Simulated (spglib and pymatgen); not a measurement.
**SrAg: a form to analyse**

The cell below is in an arbitrary setting: basis, origin, orientation and order of atoms are not standard.

```
CELL_PARAMETERS angstrom
     16.83591    -4.72538     6.37293
     16.83591     0.00000    -6.37293
      0.00000     0.00000     6.37293
ATOMIC_POSITIONS crystal
  Ag 0.43465 0.23326 0.74502
  Ag 0.93465 0.69846 0.46962
  Ag 0.93465 0.44804 0.46056
  Ag 0.43465 0.48284 0.25400
  Ag 0.43465 0.73326 0.74578
  Ag 0.43465 0.98284 0.73596
  Ag 0.93465 0.94804 0.45980
  Ag 0.93465 0.19846 0.95158
  Sr 0.43465 0.80559 0.30740
  Sr 0.93465 0.37571 0.87752
  Sr 0.43465 0.55612 0.81396
  Sr 0.43465 0.05612 0.32256
  Sr 0.93465 0.12518 0.39162
  Sr 0.43465 0.30559 0.32806
  Sr 0.93465 0.62518 0.88302
  Sr 0.93465 0.87571 0.89818
```

Task: What is the symmetry of this crystal? Give space group, standard cell and sites.

Result: Orthorhombic, point group mmm, Pearson symbol oP16; the primitive cell holds 16 atoms. Sites, in one of the equivalent choices of origin:

Space group Pnma (No. 62); a = 16.8359 Å, b = 4.7254 Å, c = 6.3729 Å, α = 90.00°, β = 90.00°, γ = 90.00°

```
atom  site  symmetry       x       y       z
----  ----  --------  ------  ------  ------
Sr      4c       .m.  0.0345  0.2500  0.7457
Sr      4c       .m.  0.2149  0.7500  0.0103
Ag      4c       .m.  0.1078  0.2500  0.2590
Ag      4c       .m.  0.1426  0.7500  0.4996
```

Coordinates from mp-30355 of the Materials Project (computed, not measured). By spglib and pymatgen, symprec 0.01 Å.
